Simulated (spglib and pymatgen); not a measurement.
Er5BiPd2 in I4/mcm

Space group I4/mcm (No. 140); a = b = 7.7041 Å, c = 13.5724 Å, α = β = γ = 90.00°

```tsv
atom	site	symmetry	x	y	z
Er	4c	4/m..	0.0000	0.0000	0.0000
Er	16l	..m	0.3463	0.1537	0.1401
Bi	4a	422	0.0000	0.0000	0.2500
Pd	8h	m.2m	0.1384	0.3616	0.0000
```

Task: Describe the stacking of atomic layers parallel to (110) and the surface mesh of an ideal cut.

Result: Surface mesh 8.702 Å × 8.702 Å, angle 102.5°, area 73.94 Å². The stacking repeats (up to a lateral shift) every 5.448 Å. Layers (atoms within 0.1 Å grouped), per mesh:

```tsv
layer	height (Å)	atoms	gap to next (Å)
1	0.00	Pd2 Er4	1.51
2	1.51	Pd	0.17
3	1.67	Er2	1.05
4	2.72	Bi2 Er2	1.05
5	3.77	Er2	0.17
6	3.94	Pd	1.51
```

Structure: Materials Project mp-1213208, relaxed with DFT. (spglib and pymatgen; tolerance 0.01 Å.)
